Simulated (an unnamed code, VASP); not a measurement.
**Ti4N3O (random alloy of the rock-salt TiN-TiO line, x = 0.25) in two plane-wave programs**

One calculation is typed for both programs; each brings its own data sets. How far apart do they land? Of the first pair: The structure shown is the start of the unnamed-code relaxation below; VASP solves that cell, so the two are compared at the walk's first step.

Calculated with the unnamed code; plane waves, with VASP 6.6.1 beside it; PBE.

**1. Starting point**

The cell holds 64 atoms: 32 Ti, 24 N and 8 O. Its edges and angles: a = 8.515 Å, b = 8.515 Å, c = 8.515 Å, α = 90.0°, β = 90.0°, γ = 90.0°. It derives from TiN (rock-salt TiN-TiO), repeated 2×2×2. Rock-salt TiN-TiO: 64 atoms, 8 of 32 N sites given to O at random, cell and internal coordinates interpolated linearly between the end members (Vegard's rule); (so at first; earlier steps may have moved the atoms), displaced by a Gaussian of 0.02 A. Lattice constants are starting values near those of PBE.

Coordinates:

```xyz
64
Lattice="8.5150 0.0000 0.0000 0.0000 8.5150 0.0000 0.0000 0.0000 8.5150" Properties=species:S:1:pos:R:3 pbc="T T T"
Ti    0.0325    8.5027    8.5044
Ti    0.0349    2.1135    2.1351
Ti    2.1223    8.5073    2.1514
Ti    2.1296    2.1404    8.4929
Ti    0.0181    8.5013    4.2550
Ti    8.5012    2.1208    6.3725
Ti    2.1064    0.0047    6.4195
Ti    2.1138    2.1626    4.2585
Ti    0.0024    4.2698    0.0060
Ti    8.5108    6.3980    2.1455
Ti    2.1137    4.2825    2.1390
Ti    2.1514    6.4166    0.0437
Ti    0.0032    4.2750    4.2638
Ti    0.0046    6.4015    6.3818
Ti    2.1328    4.2599    6.3728
Ti    2.1528    6.3899    4.2500
Ti    4.2506    0.0009    8.5026
Ti    4.2656    2.1406    2.1069
Ti    6.3809    0.0007    2.1012
Ti    6.3932    2.1025    8.5142
Ti    4.2570    8.4995    4.2830
Ti    4.2900    2.1355    6.3622
Ti    6.3616    0.0110    6.4021
Ti    6.4023    2.1297    4.2538
Ti    4.2681    4.2602    0.0015
Ti    4.2513    6.3375    2.1495
Ti    6.3835    4.2551    2.1291
Ti    6.3912    6.3803    0.0099
Ti    4.3014    4.2196    4.2446
Ti    4.2584    6.3817    6.4129
Ti    6.3608    4.2638    6.3963
Ti    6.3975    6.3911    4.2631
N     2.1073    0.0173    8.4689
N     2.1237    2.1580    2.0875
N     8.4930    8.5116    2.1112
N     0.0229    2.1468    0.0100
N     2.1118    2.1153    6.3860
N     0.0148    8.5112    6.3685
N     8.5022    2.1326    4.2995
N     2.1217    4.2347    8.5080
N     8.5090    4.2673    2.1272
N     8.4871    6.3574    8.5050
N     0.0076    4.2600    6.4088
N     6.4002    8.5061    0.0245
N     6.3897    2.1436    2.1097
N     4.2638    0.0169    2.1115
N     4.2251    2.1511    0.0082
N     6.4256    8.4779    4.2822
N     6.4035    2.1252    6.3742
N     4.2451    0.0104    6.3633
N     4.2555    2.1461    4.2725
N     6.3986    4.2622    0.0136
N     6.4300    6.3951    2.1267
N     4.2540    6.4060    0.0043
N     4.2834    4.2553    6.3739
N     4.2561    6.4095    4.2649
O     2.1100    8.5096    4.2681
O     2.1474    6.3920    2.1465
O     2.0883    4.2514    4.2740
O     2.1247    6.3900    6.3944
O     8.5022    6.3947    4.2590
O     4.2350    4.2472    2.1088
O     6.4043    4.3081    4.2526
O     6.3805    6.3999    6.3799
```

**2. The unnamed code: relaxation, PBE**

The unnamed code runs on its default PAW (the set named soft_2) files.

The two programs are compared at the cell with which this relaxation starts, whose forces are those of its first step.

Contents of input.yaml:

```yaml
crystal:
  lattice:
    - [8.515, 0.0, 0.0]
    - [0.0, 8.515, 0.0]
    - [0.0, 0.0, 8.515]
  atoms:
    - { symbol: Ti, position: [0.00382, 0.99856, 0.99876] }
    - { symbol: "N", position: [0.24748, 0.00203, 0.99459] }
    - { symbol: Ti, position: [0.0041, 0.24821, 0.25075] }
    - { symbol: "N", position: [0.24941, 0.25343, 0.24516] }
    - { symbol: Ti, position: [0.24924, 0.9991, 0.25266] }
    - { symbol: "N", position: [0.99742, 0.9996, 0.24794] }
    - { symbol: Ti, position: [0.2501, 0.25137, 0.99741] }
    - { symbol: "N", position: [0.00269, 0.25212, 0.00118] }
    - { symbol: Ti, position: [0.00212, 0.99839, 0.49971] }
    - { symbol: O, position: [0.2478, 0.99937, 0.50125] }
    - { symbol: Ti, position: [0.99838, 0.24907, 0.74839] }
    - { symbol: "N", position: [0.24801, 0.24842, 0.74997] }
    - { symbol: Ti, position: [0.24738, 0.00055, 0.7539] }
    - { symbol: "N", position: [0.00174, 0.99955, 0.74792] }
    - { symbol: Ti, position: [0.24825, 0.25398, 0.50012] }
    - { symbol: "N", position: [0.9985, 0.25045, 0.50493] }
    - { symbol: Ti, position: [0.00028, 0.50145, 0.00071] }
    - { symbol: "N", position: [0.24917, 0.49732, 0.99918] }
    - { symbol: Ti, position: [0.99951, 0.75138, 0.25197] }
    - { symbol: O, position: [0.25219, 0.75067, 0.25208] }
    - { symbol: Ti, position: [0.24823, 0.50294, 0.2512] }
    - { symbol: "N", position: [0.9993, 0.50115, 0.24982] }
    - { symbol: Ti, position: [0.25266, 0.75357, 0.00513] }
    - { symbol: "N", position: [0.99672, 0.74661, 0.99882] }
    - { symbol: Ti, position: [0.00038, 0.50206, 0.50074] }
    - { symbol: O, position: [0.24525, 0.49928, 0.50194] }
    - { symbol: Ti, position: [0.00054, 0.75179, 0.74948] }
    - { symbol: O, position: [0.24953, 0.75044, 0.75096] }
    - { symbol: Ti, position: [0.25047, 0.50028, 0.74842] }
    - { symbol: "N", position: [0.00089, 0.50029, 0.75265] }
    - { symbol: Ti, position: [0.25282, 0.75043, 0.49912] }
    - { symbol: O, position: [0.9985, 0.75099, 0.50018] }
    - { symbol: Ti, position: [0.49919, 0.0001, 0.99854] }
    - { symbol: "N", position: [0.75164, 0.99895, 0.00288] }
    - { symbol: Ti, position: [0.50095, 0.25139, 0.24743] }
    - { symbol: "N", position: [0.7504, 0.25174, 0.24776] }
    - { symbol: Ti, position: [0.74937, 8.0e-05, 0.24677] }
    - { symbol: "N", position: [0.50074, 0.00199, 0.24798] }
    - { symbol: Ti, position: [0.75082, 0.24692, 0.99991] }
    - { symbol: "N", position: [0.4962, 0.25263, 0.00096] }
    - { symbol: Ti, position: [0.49994, 0.99818, 0.50299] }
    - { symbol: "N", position: [0.75462, 0.99564, 0.5029] }
    - { symbol: Ti, position: [0.50382, 0.25079, 0.74718] }
    - { symbol: "N", position: [0.75203, 0.24958, 0.74858] }
    - { symbol: Ti, position: [0.74711, 0.00129, 0.75186] }
    - { symbol: "N", position: [0.49854, 0.00122, 0.74731] }
    - { symbol: Ti, position: [0.75188, 0.25011, 0.49956] }
    - { symbol: "N", position: [0.49976, 0.25204, 0.50176] }
    - { symbol: Ti, position: [0.50124, 0.50032, 0.00018] }
    - { symbol: "N", position: [0.75145, 0.50055, 0.0016] }
    - { symbol: Ti, position: [0.49927, 0.74428, 0.25244] }
    - { symbol: "N", position: [0.75514, 0.75104, 0.24976] }
    - { symbol: Ti, position: [0.74968, 0.49972, 0.25004] }
    - { symbol: O, position: [0.49736, 0.49879, 0.24766] }
    - { symbol: Ti, position: [0.75058, 0.7493, 0.00116] }
    - { symbol: "N", position: [0.49959, 0.75232, 0.0005] }
    - { symbol: Ti, position: [0.50515, 0.49555, 0.49848] }
    - { symbol: O, position: [0.75212, 0.50594, 0.49942] }
    - { symbol: Ti, position: [0.5001, 0.74947, 0.75313] }
    - { symbol: O, position: [0.74933, 0.7516, 0.74925] }
    - { symbol: Ti, position: [0.74701, 0.50074, 0.75118] }
    - { symbol: "N", position: [0.50304, 0.49974, 0.74855] }
    - { symbol: Ti, position: [0.75132, 0.75057, 0.50066] }
    - { symbol: "N", position: [0.49983, 0.75273, 0.50087] }
kpoints:
  mp_grid: { grid: [2, 2, 2] }
hamiltonian:
  xc: pbe
scf:
  occupations: { method: fermi_dirac, width: 0.1 }
output:
  forces: true
relax:
  f_tol: 0.04
  max_steps: 150
  cell: {}
```

Command:

```sh
> dft run input.yaml --threads 4 --pin off --max-ram 8192MiB --backend cpu --events-out ev --progress --plain --runs-dir out
```

Numbers of over 12 decimals in the logs are rounded to 6 here.

Log:

```text
Engine: dft, aarch64-unknown-linux-gnu
Pseudopotentials: kind: paw
Pseudopotential: Ti, paw, valence charge 12, recommended cutoff 420 eV (normal), Ti.paw
Pseudopotential: N, paw, valence charge 5, recommended cutoff 420 eV (normal), N.paw
Pseudopotential: O, paw, valence charge 6, recommended cutoff 420 eV (normal), O.paw
Functional definition: PBE
  parameter kappa = 0.804
  parameter beta = 0.066725
  exchange = pbe_x(kappa = kappa, mu = beta*pi^2/3)
  correlation = pbe_c(beta = beta)
Crystal: 64 atoms, lattice volume = 617.382 Å³
Basis set: ecut = 420 eV, 12053 PW (Γ), exchange–correlation on 120×120×120 points (8 copies of the dense FFT grid, shifted against one another)
Bands: 340, of which v1, the nominal top of the filled ones, is band 276 counted from 1 (275 counted from 0)
Symmetry: 1 space group operations
Space group: P1 (ITA 1), of the structure as read, at distance tolerance 8.5e-5 Å
k-points: 8
Non-local potential: Ti, projectors of the file, l = 0: 3, l = 1: 2, l = 2: 3, l = 3: 1
Non-local potential: N, projectors of the file, l = 0: 2, l = 1: 2, l = 2: 1
Non-local potential: O, projectors of the file, l = 0: 2, l = 1: 2, l = 2: 1
PAW form: soft (Blöchl's): semilocal exchange-correlation on the pseudo side does not see the compensation charge
PAW one-centre angular grid: Ti, 590 points (default); XC on 64 Gauss nodes
PAW one-centre angular grid: N, 110 points (default); XC on 64 Gauss nodes
PAW one-centre angular grid: O, 110 points (default); XC on 64 Gauss nodes
Initial density: superposition of atomic densities (neutral atoms: chi_scale 0, normalization atom), corrected by the library's trained network
Initial wavefunctions: pseudopotential atomic-orbital guess
Functional: x = pbe(κ = 0.804, μ = 0.219515), c = pbe(β = 0.066725)
SCF iter   1: F=—  HF=-93845.799230 eV  |F-HF|=—  |Δ(HF+E_count)|=         —  Δρ=5.61e-3  dr2=7.40e-1  ethr=1.77e-3  ⟨swp⟩=4.0  Hψ=9731  notcnv=0
preconditioner: auto → Kerker (q_TF=auto, 2.678 Å⁻¹)  [metal: Δε(μ)=0.034 eV  Ē_g=8.783 eV  σ=0.100 eV  W_gap=0.09  n_scr=202 (ndim 8)  ℏωp=25.7 eV  f_vac=0.000  D(μ)=19.04/eV (n_scr^D=146)]
SCF iter   2: F=—  HF=-93845.762100 eV  |F-HF|=—  |Δ(HF+E_count)|=   3.71e-2  Δρ=2.63e-3  dr2=2.57e-1  ethr=1.34e-4  ⟨swp⟩=1.1  Hψ=3129  notcnv=0
SCF iter   3: F=—  HF=-93845.746906 eV  |F-HF|=—  |Δ(HF+E_count)|=   1.52e-2  Δρ=7.04e-4  dr2=2.09e-2  ethr=4.65e-5  ⟨swp⟩=1.2  Hψ=2723  notcnv=0
SCF iter   4: F=—  HF=-93845.744335 eV  |F-HF|=—  |Δ(HF+E_count)|=   2.57e-3  Δρ=3.32e-4  dr2=1.37e-3  ethr=3.79e-6  ⟨swp⟩=2.0  Hψ=3455  notcnv=0
SCF iter   5: F=—  HF=-93845.744035 eV  |F-HF|=—  |Δ(HF+E_count)|=   2.99e-4  Δρ=9.78e-5  dr2=8.66e-5  ethr=2.48e-7  ⟨swp⟩=2.0  Hψ=4279  notcnv=0
SCF iter   6: F=—  HF=-93845.737649 eV  |F-HF|=—  |Δ(HF+E_count)|=   6.39e-3  Δρ=3.91e-5  dr2=7.37e-6  ethr=1.57e-8  ⟨swp⟩=2.0  Hψ=5025  notcnv=0
SCF iter   7: F=—  HF=-93845.737650 eV  |F-HF|=—  |Δ(HF+E_count)|=   1.04e-6  Δρ=8.87e-6  dr2=5.94e-7  ethr=1.33e-9  ⟨swp⟩=2.0  Hψ=3964  notcnv=0
SCF iter   8: F=—  HF=-93845.737650 eV  |F-HF|=—  |Δ(HF+E_count)|=   4.92e-8  Δρ=3.31e-6  dr2=1.18e-7  ethr=1.81e-11  ⟨swp⟩=4.0  Hψ=8173  notcnv=0
SCF iter   9: F=-93845.737650 eV  HF=-93845.737650 eV  |F-HF|=1.23e-8  |Δ(HF+E_count)|=   1.67e-8  Δρ=1.16e-6  dr2=1.64e-8  ethr=1.81e-11  ⟨swp⟩=3.4  Hψ=6185  notcnv=0
SCF 1 converged in 9 iterations: F = -93845.737650 eV  dr2 = 1.64e-8
  greatest PAW one-centre occupation: 0.999 electrons in one spin orbital (limit 2), on the Ti atom at site 6 (counted from 0), in its partial waves of l = 0
relax step   1: F+E_penalty+E_count = -93845.73764962 eV  Δ(F+E_penalty+E_count) = +0.000e0 eV  max|allowed force component| = 1.614e0 eV/Å  Δτ_max = 0.0000 Å  P = -0.534 GPa  Ω = 617.382 Å³  (9 SCF iters, dr2 threshold 1.00e-7 eV, accepted)
Crystal: 64 atoms, lattice volume = 615.576 Å³
Basis set: ecut = 420 eV, 12031 PW (Γ), exchange–correlation on 120×120×120 points (8 copies of the dense FFT grid, shifted against one another)
Initial density: handed on by an earlier stage of this run
Initial wavefunctions: those handed on with the density
iter 1 solved again at ethr=1.03e-3 eV; its pass at ethr=3.10e-3 eV (dr2=5.67e0 eV) is discarded
SCF iter   1: F=—  HF=-93847.482488 eV  |F-HF|=—  |Δ(HF+E_count)|=         —  Δρ=1.51e-2  dr2=5.75e0  ethr=1.03e-3  ⟨swp⟩=1.2  Hψ=12047  notcnv=0
preconditioner: auto → Kerker (q_TF=auto, 2.679 Å⁻¹)  [metal: Δε(μ)=0.026 eV  Ē_g=8.817 eV  σ=0.100 eV  W_gap=0.06  n_scr=202 (ndim 8)  ℏωp=25.7 eV  f_vac=0.000  D(μ)=19.02/eV (n_scr^D=146)]
SCF iter   2: F=—  HF=-93847.234753 eV  |F-HF|=—  |Δ(HF+E_count)|=   2.48e-1  Δρ=7.32e-3  dr2=1.94e0  ethr=1.03e-3  ⟨swp⟩=3.1  Hψ=3089  notcnv=0
SCF iter   3: F=—  HF=-93847.092559 eV  |F-HF|=—  |Δ(HF+E_count)|=   1.42e-1  Δρ=2.01e-3  dr2=1.21e-1  ethr=3.52e-4  ⟨swp⟩=2.2  Hψ=3072  notcnv=0
[...]
atom  12  N     -0.00299984    -0.00100622     0.00189866
  atom  13  Ti     0.00546326     0.00394737     0.00364418
  atom  14  N     -0.00076935    -0.00051369    -0.00376938
  atom  15  Ti     0.00514490     0.00005284     0.00002164
  atom  16  N     -0.00377276    -0.00208101    -0.00278093
  atom  17  Ti    -0.00001763     0.00321974    -0.00383559
  atom  18  N     -0.00255799    -0.00443311     0.00237294
  atom  19  Ti    -0.00501752    -0.00310216    -0.00485490
  atom  20  O      0.00026810    -0.00086137    -0.00512685
  atom  21  Ti    -0.00027791     0.00225837    -0.00079780
  atom  22  N      0.00075939     0.00443111     0.00025558
  atom  23  Ti     0.00608874     0.00257396    -0.00386625
  atom  24  N     -0.00608609     0.00178268    -0.00089024
  atom  25  Ti     0.00162747    -0.00084854     0.00795796
  atom  26  O     -0.00154140    -0.00333923    -0.00169469
  atom  27  Ti     0.00179109    -0.00291001     0.00616036
  atom  28  O      0.00105252    -0.00104347     0.00343401
  atom  29  Ti    -0.00093879    -0.00129563     0.00043212
  atom  30  N     -0.00181841     0.00164714    -0.00329720
  atom  31  Ti     0.00663755    -0.00590788     0.00120759
  atom  32  O     -0.00160201     0.00121766     0.00088442
  atom  33  Ti    -0.00155619    -0.00015572    -0.00022142
  atom  34  N      0.00156842     0.00064366     0.00045644
  atom  35  Ti    -0.00411493    -0.00481909     0.00036009
[...]
atom  57  Ti    -0.00218406    -0.00205534    -0.00052748
  atom  58  O      0.00282569    -0.00345091    -0.00617346
  atom  59  Ti    -0.00209213     0.00378297     0.00086869
  atom  60  O      0.00212495     0.00192924     0.00407822
  atom  61  Ti     0.00136176    -0.00273097    -0.00064467
  atom  62  N     -0.00253070     0.00146556     0.00354250
  atom  63  Ti    -0.00796497    -0.00506516     0.00260121
  atom  64  N      0.00487593    -0.00087962    -0.00190713
  max |Σ_I F_I| component: 3.94e-5 eV/Å
--- Stress (GPa, compression-positive) ---
        0.022430      -0.002425       0.001455
       -0.002425       0.031164       0.002911
        0.001455       0.002911       0.019581
  P = ⅓ Tr σ = 0.0244 GPa (0.244 kbar)
--- Relaxed structure (6 steps of the walk, 6 accepted, 1 SCFs on fresh bases) ---
  F+E_penalty+E_count = -93848.10019696 eV   max|allowed force component| = 9.477e-3 eV/Å   (the final SCF, on the basis selected at the relaxed cell)
  cell:  # Å, volume = 620.0469 Å³
    - [8.524982, 0.000701943, 0.00470584]
    - [0.000701943, 8.527748, -0.00548168]
    - [0.00470584, -0.00548168, 8.528979]
  atoms:
    - { symbol: Ti, position: [-0.00173858, 1.002459, 0.998761] }
    - { symbol: N, position: [0.249774, 0.000879211, 0.999963] }
    - { symbol: Ti, position: [-0.00101067, 0.248117, 0.247732] }
    - { symbol: N, position: [0.250147, 0.250812, 0.249719] }
    - { symbol: Ti, position: [0.247116, 1.010323, 0.237765] }
    - { symbol: N, position: [1.002044, 0.998044, 0.252376] }
    - { symbol: Ti, position: [0.253211, 0.250300, 1.001789] }
    - { symbol: N, position: [-0.000770846, 0.249886, 0.000217465] }
    - { symbol: Ti, position: [-0.00847758, 1.013789, 0.501155] }
    - { symbol: O, position: [0.249081, 0.996432, 0.500002] }
    - { symbol: Ti, position: [1.000340, 0.249418, 0.752748] }
    - { symbol: N, position: [0.249943, 0.249811, 0.750992] }
    - { symbol: Ti, position: [0.248210, 0.011170, 0.761721] }
    - { symbol: N, position: [0.00132687, 0.997336, 0.747589] }
    - { symbol: Ti, position: [0.252299, 0.249719, 0.498737] }
    - { symbol: N, position: [0.998981, 0.249353, 0.500332] }
    - { symbol: Ti, position: [0.000202662, 0.497698, -0.00207875] }
    - { symbol: N, position: [0.250339, 0.499537, 1.000821] }
    - { symbol: Ti, position: [0.992566, 0.752442, 0.235872] }
    - { symbol: O, position: [0.250649, 0.747576, 0.253442] }
    - { symbol: Ti, position: [0.237855, 0.489499, 0.240109] }
    - { symbol: N, position: [1.000592, 0.501916, 0.251498] }
    - { symbol: Ti, position: [0.252246, 0.749908, -7.533700174727705e-5] }
    - { symbol: N, position: [0.999066, 0.750340, 1.000321] }
    - { symbol: Ti, position: [4.726462742744083e-5, 0.484497, 0.502437] }
    - { symbol: O, position: [0.249992, 0.503621, 0.498554] }
    - { symbol: Ti, position: [0.000168237, 0.750619, 0.765310] }
    - { symbol: O, position: [0.248507, 0.749815, 0.746267] }
    - { symbol: Ti, position: [0.247301, 0.488066, 0.760158] }
    - { symbol: N, position: [0.000507493, 0.502374, 0.747893] }
    - { symbol: Ti, position: [0.268299, 0.750685, 0.499584] }
    - { symbol: O, position: [1.002735, 0.748648, 0.500102] }
    - { symbol: Ti, position: [0.501646, -0.000280845, 0.996735] }
    - { symbol: N, position: [0.750033, 1.000205, -0.00101629] }
    - { symbol: Ti, position: [0.500210, 0.238672, 0.251033] }
    - { symbol: N, position: [0.749042, 0.252399, 0.250776] }
    - { symbol: Ti, position: [0.753046, 0.00277292, 0.246797] }
    - { symbol: N, position: [0.497955, 0.000593634, 0.251101] }
    - { symbol: Ti, position: [0.746838, 0.249438, 1.003274] }
    - { symbol: N, position: [0.500395, 0.251716, 0.00163482] }
    - { symbol: Ti, position: [0.509743, 1.001594, 0.504107] }
    - { symbol: N, position: [0.751172, 0.999194, 0.500673] }
    - { symbol: Ti, position: [0.499848, 0.248439, 0.749722] }
    - { symbol: N, position: [0.750157, 0.250827, 0.750634] }
    - { symbol: Ti, position: [0.752071, 0.012241, 0.753085] }
    - { symbol: N, position: [0.499003, -0.000248197, 0.749268] }
    - { symbol: Ti, position: [0.747960, 0.242246, 0.497310] }
    - { symbol: N, position: [0.500318, 0.252434, 0.499467] }
    - { symbol: Ti, position: [0.499840, 0.501869, -0.012149] }
    - { symbol: N, position: [0.749585, 0.500021, 0.000415873] }
    - { symbol: Ti, position: [0.507855, 0.763929, 0.248393] }
    - { symbol: N, position: [0.749942, 0.749340, 0.250723] }
    - { symbol: Ti, position: [0.762000, 0.498530, 0.239691] }
    - { symbol: O, position: [0.497231, 0.502904, 0.253151] }
    - { symbol: Ti, position: [0.747483, 0.751218, 0.0081712] }
    - { symbol: N, position: [0.500131, 0.749684, 0.000910648] }
    - { symbol: Ti, position: [0.500565, 0.500392, 0.514840] }
    - { symbol: O, position: [0.750724, 0.504481, 0.500894] }
    - { symbol: Ti, position: [0.500396, 0.753179, 0.750064] }
    - { symbol: O, position: [0.752133, 0.748139, 0.745657] }
    - { symbol: Ti, position: [0.753118, 0.487814, 0.761240] }
    - { symbol: N, position: [0.500357, 0.501849, 0.750615] }
    - { symbol: Ti, position: [0.737099, 0.759234, 0.489931] }
    - { symbol: N, position: [0.502654, 0.750248, 0.497328] }
```

Wall time 5.1 min (4 threads of Arm Neoverse V2, shared host); peak memory 4.9 GiB.

The column dr2 measures how far the density is from self-consistency, as an energy; F and HF (Harris–Foulkes) agree once it is small.

[end of part 1 of 2]

[Lines on the potential files, build, host, timing and source positions are cut from VASP's logs without a mark.]

[Logs are printed without paths, hosts, clocks, repeated set-up lines and the standing remarks that a program may print on its own settings, such as how far it seeks lower states.]

[Hosts, paths, dates, database ids (printed as entryN), source tags and the programs' standing remarks are cut or masked in the printed files.]

[VASP runs that did not converge can be left out without a line of their own.]
